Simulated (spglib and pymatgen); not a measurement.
## Hg$_{3}$Pd$_{8}$Se$_{9}$ structure problem

```yaml
crystal:
  lattice:
    - [7.27845, 0.00000, 0.00000]
    - [0.00000, 16.98729, 0.00000]
    - [0.00000, 0.00000, 6.55459]
  atoms:
    - { symbol: Hg, position: [0.50000, 0.29480, 0.12340] }
    - { symbol: Hg, position: [0.50000, 0.70520, 0.12340] }
    - { symbol: Hg, position: [0.00000, 0.20520, 0.87660] }
    - { symbol: Hg, position: [0.00000, 0.79480, 0.87660] }
    - { symbol: Hg, position: [0.50000, 0.00000, 0.28910] }
    - { symbol: Hg, position: [0.00000, 0.50000, 0.71090] }
    - { symbol: Pd, position: [0.50000, 0.76320, 0.53150] }
    - { symbol: Pd, position: [0.50000, 0.23680, 0.53150] }
    - { symbol: Pd, position: [0.00000, 0.73680, 0.46850] }
    - { symbol: Pd, position: [0.00000, 0.26320, 0.46850] }
    - { symbol: Pd, position: [0.26220, 0.41070, 0.95870] }
    - { symbol: Pd, position: [0.73780, 0.58930, 0.95870] }
    - { symbol: Pd, position: [0.76220, 0.08930, 0.04130] }
    - { symbol: Pd, position: [0.23780, 0.91070, 0.04130] }
    - { symbol: Pd, position: [0.23780, 0.08930, 0.04130] }
    - { symbol: Pd, position: [0.76220, 0.91070, 0.04130] }
    - { symbol: Pd, position: [0.73780, 0.41070, 0.95870] }
    - { symbol: Pd, position: [0.26220, 0.58930, 0.95870] }
    - { symbol: Pd, position: [0.50000, 0.41550, 0.39630] }
    - { symbol: Pd, position: [0.50000, 0.58450, 0.39630] }
    - { symbol: Pd, position: [0.00000, 0.08450, 0.60370] }
    - { symbol: Pd, position: [0.00000, 0.91550, 0.60370] }
    - { symbol: Se, position: [0.26560, 0.34040, 0.61350] }
    - { symbol: Se, position: [0.73440, 0.65960, 0.61350] }
    - { symbol: Se, position: [0.76560, 0.15960, 0.38650] }
    - { symbol: Se, position: [0.23440, 0.84040, 0.38650] }
    - { symbol: Se, position: [0.23440, 0.15960, 0.38650] }
    - { symbol: Se, position: [0.76560, 0.84040, 0.38650] }
    - { symbol: Se, position: [0.73440, 0.34040, 0.61350] }
    - { symbol: Se, position: [0.26560, 0.65960, 0.61350] }
    - { symbol: Se, position: [0.50000, 0.83250, 0.89820] }
    - { symbol: Se, position: [0.50000, 0.16750, 0.89820] }
    - { symbol: Se, position: [0.00000, 0.66750, 0.10180] }
    - { symbol: Se, position: [0.00000, 0.33250, 0.10180] }
    - { symbol: Se, position: [0.75500, 0.50000, 0.26300] }
    - { symbol: Se, position: [0.24500, 0.50000, 0.26300] }
    - { symbol: Se, position: [0.25500, 0.00000, 0.73700] }
    - { symbol: Se, position: [0.74500, 0.00000, 0.73700] }
    - { symbol: Se, position: [0.50000, 0.50000, 0.80500] }
    - { symbol: Se, position: [0.00000, 0.00000, 0.19500] }
```

Q: Find the space group, the conventional cell and the occupied Wyckoff positions.

A: Orthorhombic, point group mmm, Pearson symbol oP40; the primitive cell holds 40 atoms. Sites, in one of the equivalent choices of origin:

Space group Pmmn, origin choice 1 (No. 59); a = 7.2785 Å, b = 16.9873 Å, c = 6.5546 Å, α = β = γ = 90.00°

```tsv
atom	site	symmetry	x	y	z
Hg	4e	m..	0.5000	0.2948	0.1234
Hg	2b	mm2	0.5000	0.0000	0.2891
Pd	4e	m..	0.0000	0.2632	0.4685
Pd	8g	1	0.2378	0.0893	0.0413
Pd	4e	m..	0.0000	0.0845	0.6037
Se	8g	1	0.2344	0.1596	0.3865
Se	4e	m..	0.0000	0.3325	0.1018
Se	4f	.m.	0.2550	0.0000	0.7370
Se	2a	mm2	0.0000	0.0000	0.1950
```

Coordinates from mp-1202782 of the Materials Project (computed, not measured). Worked out with spglib and pymatgen to 0.01 Å.
